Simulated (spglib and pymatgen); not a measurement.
Space group P-6m2 (No. 187); a = b = 3.396 Å, c = 13.461 Å, α = β = 90.00°, γ = 120.00°

```csv
atom,site,symmetry,x,y,z
Nb,1b,-6m2,0.0000,0.0000,0.5000
W,1e,-6m2,0.6667,0.3333,0.0000
Se,2i,3m.,0.6667,0.3333,0.3724
Se,2g,3m.,0.0000,0.0000,0.1228
```

In a 2×2×2 supercell of the conventional cell, repeated periodically, the Nb atom at (0.0000, 0.0000, 0.5000) of the first cell is removed; no atom relaxes.

### Question
Which space group has the crystal after this change?

### Answer
Hexagonal, point group -6m2 (order 12, from 12), Pearson symbol hP47. Sites in one of the equivalent settings:

Space group P-6m2 (No. 187); a = b = 6.7927 Å, c = 26.9210 Å, α = β = 90.00°, γ = 120.00°

```csv
atom,site,symmetry,x,y,z
Nb,1b,-6m2,0.0000,0.0000,0.5000
Nb,3j,mm2,0.0000,0.5000,0.0000
Nb,3k,mm2,0.5000,0.5000,0.5000
W,6n,.m.,0.3333,0.1667,0.2500
W,2h,3m.,0.3333,0.6667,0.2500
Se,6n,.m.,0.3333,0.1667,0.0638
Se,6n,.m.,0.3333,0.1667,0.4362
Se,2h,3m.,0.3333,0.6667,0.0638
Se,2h,3m.,0.3333,0.6667,0.4362
Se,2g,3m.,0.0000,0.0000,0.1886
Se,2g,3m.,0.0000,0.0000,0.3114
Se,6n,.m.,0.5000,0.5000,0.1886
Se,6n,.m.,0.5000,0.5000,0.3114
```

The structure is the DFT-relaxed one (GGA, GGA+U or r2SCAN) of Materials Project entry mp-1220367. Worked out with spglib and pymatgen to 0.01 Å.
